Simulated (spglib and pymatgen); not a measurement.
Space group P6₃/mmc (No. 194); a = 5.3892 Å, b = 5.3892 Å, c = 4.3399 Å, α = 90.00°, β = 90.00°, γ = 120.00°

```
atom  site  symmetry       x       y       z
----  ----  --------  ------  ------  ------
Co      2d      -6m2  0.6667  0.3333  0.2500
Re      6h       mm2  0.1668  0.3337  0.2500
```

### Question
Do the factor-group analysis of the Γ-point phonons.

### Answer
Point group 6/mmm, 8 atoms in the primitive cell, 24 modes. Γ = A1g + A2g + 2B1g + E1g + 3E2g + 2A2u + B1u + B2u + 3E1u + E2u. Acoustic: A2u + E1u. IR active: A2u + 2E1u. Raman active: A1g + E1g + 3E2g. Silent: A2g + 2B1g + B1u + B2u + E2u. (Labels as in phonopy's character tables, standard setting.)

Coordinates from mp-865960 of the Materials Project (computed, not measured). Analysis: spglib and pymatgen, 0.01 Å.
